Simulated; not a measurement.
Energy landscape of H₂Al, doublet: symmetric bend, bond length relaxed. Scanned: H-Al-H angle. Other coordinates (Al-H bond length) were minimised at B3LYP/def2-TZVP.

The free coordinates were minimised at B3LYP/def2-TZVP in PySCF; the energy column is the unnamed code with full CI/cc-pVDZ, frozen core, in mEh.

```csv
a / °,Al-H bond length / Å,E
172.06,1.563,33.1
165.53,1.576,27.5
157.88,1.587,20.2
147.20,1.593,11.2
138.80,1.595,5.7
132.36,1.596,2.7
122.52,1.598,0.2
117.99,1.600,0.0
106.52,1.604,2.3
101.37,1.607,4.7
93.25,1.613,10.5
84.66,1.621,19.7
76.68,1.630,31.2
66.41,1.642,50.6
60,1.649,65.4
```

The scan ran from 180.0 to 60.0; beyond the range shown the relaxed coordinates jump or full CI changes its symmetry label.
